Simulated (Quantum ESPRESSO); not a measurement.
Field gradients of Ba3SrO4 from a PBE PAW density (pw.x of a modified build of Quantum ESPRESSO, JTH datasets) with the all-electron reconstruction of Petrilli and co-workers. The input of pw.x:

```
&CONTROL
  calculation = 'scf'
  prefix = 'x'
  pseudo_dir = './pseudo'
  outdir = './out'
  tprnfor = .true.
/
&SYSTEM
  ibrav = 0
  nat = 8
  ntyp = 3
  ecutwfc = 45
  ecutrho = 180
  occupations = 'fixed'
  nbnd = 36
/
&ELECTRONS
  conv_thr = 1e-11
/
ATOMIC_SPECIES
Sr 87.620 Sr.GGA_PBE-JTH.UPF
O 15.999 O.GGA_PBE-JTH.UPF
Ba 137.327 Ba.GGA_PBE-JTH.UPF
CELL_PARAMETERS angstrom
    5.519310791000     0.000000000000     0.000000000000
    0.000000000000     5.519310791000     0.000000000000
    0.000000000000     0.000000000000     5.519310791000
ATOMIC_POSITIONS crystal
Sr     0.000000000000     0.000000000000     0.000000000000
O      0.500000000000     0.000000000000     0.000000000000
Ba     0.000000000000     0.500000000000     0.500000000000
O      0.500000000000     0.500000000000     0.500000000000
Ba     0.500000000000     0.000000000000     0.500000000000
O      0.000000000000     0.000000000000     0.500000000000
Ba     0.500000000000     0.500000000000     0.000000000000
O      0.000000000000     0.500000000000     0.000000000000
K_POINTS automatic
4 4 4 0 0 0
```
The cell was made here from a computed Materials Project entry: one of 4 Ba replaced by Sr, cell and atoms relaxed (PBE without dispersion, pw.x of Quantum ESPRESSO, symmetry kept). The parent is BaO in Fm-3m. The swapped cell is a model, not a known phase. Stability against distortions was not tested.

Vzz is the sum of three terms, each taken along its main axis: the smooth valence density, the ions (nucleus and frozen core) with the augmentation charges of all other spheres, and the all-electron minus smooth density in the atom's own sphere. The split hangs on the datasets.  Cores are frozen. Against all-electron runs on small test molecules, this scheme's |Vzz| missed by −2 to +6 % on O. Ba had no test against all-electron runs. Spin–orbit coupling is left out, a limit on Ba.

| site | smooth valence density | ions and other spheres | own sphere | Vzz (a.u.) |
|---|---|---|---|---|
| O1 (atoms 2, 6, 8) | 0.120 | -0.055 | … | … |
| Ba (atoms 3, 5, 7) | -0.016 | 0.016 | … | … |

Q: Fill in the missing entries.

A: 
- O1 (atoms 2, 6, 8), own sphere: 0.228
- O1 (atoms 2, 6, 8), Vzz (a.u.): 0.293
- Ba (atoms 3, 5, 7), own sphere: -0.030
- Ba (atoms 3, 5, 7), Vzz (a.u.): -0.031
